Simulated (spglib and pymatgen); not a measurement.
Consider the following.

```
CELL_PARAMETERS angstrom
      9.68592     0.00000     0.00000
      0.00000     9.73492     0.00000
      0.00000     0.00000     8.04873
ATOMIC_POSITIONS crystal
  K  0.24100 0.37340 0.93480
  K  0.25900 0.62660 0.43480
  K  0.75900 0.37340 0.93480
  K  0.74100 0.62660 0.43480
  K  0.00000 0.86220 0.00350
  K  0.50000 0.13780 0.50350
  Sn 0.00000 0.09600 0.52050
  Sn 0.50000 0.90400 0.02050
  Ir 0.50000 0.68950 0.84150
  Ir 0.00000 0.31050 0.34150
  Cl 0.50000 0.81160 0.58620
  Cl 0.00000 0.18840 0.08620
  Cl 0.68780 0.93310 0.21560
  Cl 0.81220 0.06690 0.71560
  Cl 0.31220 0.93310 0.21560
  Cl 0.18780 0.06690 0.71560
  Cl 0.00000 0.52590 0.18270
  Cl 0.50000 0.47410 0.68270
  Cl 0.74630 0.68620 0.83640
  Cl 0.75370 0.31380 0.33640
  Cl 0.25370 0.68620 0.83640
  Cl 0.24630 0.31380 0.33640
  Cl 0.50000 0.56260 0.09700
  Cl 0.00000 0.43740 0.59700
  Cl 0.00000 0.85680 0.42630
  Cl 0.50000 0.14320 0.92630
```

Q: Reduce this cell to its standard setting and name the space group.

A: Orthorhombic, point group mm2, Pearson symbol oP26; the primitive cell holds 26 atoms. Sites, in one of the equivalent choices of origin:

Space group Pmn2₁ (No. 31); a = 9.686 Å, b = 9.735 Å, c = 8.049 Å, α = 90.00°, β = 90.00°, γ = 90.00°

```json
[
 {"atom": "K", "site": "4b", "symmetry": "1", "x": "0.2590", "y": "0.6266", "z": "0.4348"},
 {"atom": "K", "site": "2a", "symmetry": "m..", "x": "0.0000", "y": "0.8622", "z": "0.0035"},
 {"atom": "Sn", "site": "2a", "symmetry": "m..", "x": "0.0000", "y": "0.0960", "z": "0.5205"},
 {"atom": "Ir", "site": "2a", "symmetry": "m..", "x": "0.0000", "y": "0.3105", "z": "0.3415"},
 {"atom": "Cl", "site": "2a", "symmetry": "m..", "x": "0.0000", "y": "0.1884", "z": "0.0862"},
 {"atom": "Cl", "site": "4b", "symmetry": "1", "x": "0.1878", "y": "0.0669", "z": "0.7156"},
 {"atom": "Cl", "site": "2a", "symmetry": "m..", "x": "0.0000", "y": "0.5259", "z": "0.1827"},
 {"atom": "Cl", "site": "4b", "symmetry": "1", "x": "0.2463", "y": "0.3138", "z": "0.3364"},
 {"atom": "Cl", "site": "2a", "symmetry": "m..", "x": "0.0000", "y": "0.4374", "z": "0.5970"},
 {"atom": "Cl", "site": "2a", "symmetry": "m..", "x": "0.0000", "y": "0.8568", "z": "0.4263"}
]
```

Structure: Materials Project mp-568970, relaxed with DFT. Worked out with spglib and pymatgen to 0.01 Å.
